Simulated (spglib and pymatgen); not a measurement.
Space group P4₂/mnm (No. 136); a = b = 7.2118 Å, c = 3.5267 Å, α = β = γ = 90.00°

```csv
atom,site,symmetry,x,y,z
Sc,2b,m.mm,0.0000,0.0000,0.5000
Fe,8i,m..,0.0860,0.3387,0.0000
P,4g,m.2m,0.2917,0.2917,0.5000
```

Decompose the zone-centre vibrations into irreducible representations and say which are IR or Raman active.

Point group 4/mmm, 14 atoms in the primitive cell, 42 modes. Γ = 3A1g + 3A2g + 3B1g + 3B2g + 3Eg + A1u + 3A2u + 3B1u + B2u + 8Eu. Acoustic: A2u + Eu. IR active: 2A2u + 7Eu. Raman active: 3A1g + 3B1g + 3B2g + 3Eg. Silent: 3A2g + A1u + 3B1u + B2u. (Labels as in phonopy's character tables, standard setting.)

State what symmetry allows for the dielectric, piezoelectric and elastic tensors.


```
Quantity                                                                                Value
------------------------  -------------------------------------------------------------------
Point group                                                                             4/mmm
Centre of inversion                                                                       yes
Chiral (Sohncke) group                                                                     no
Spontaneous polarisation                                                            forbidden
Dielectric tensor                                       2 independent; non-zero ε11, ε22, ε33
Piezoelectric tensor                                                                 all zero
Elastic tensor            6 independent; non-zero C11, C12, C13, C22, C23, C33, C44, C55, C66
```

(Cartesian frame: a along x, b in the xy plane; Voigt indices.)

The structure is the DFT-relaxed one (GGA, GGA+U or r2SCAN) of Materials Project entry mp-510133. Worked out with spglib and pymatgen to 0.01 Å.
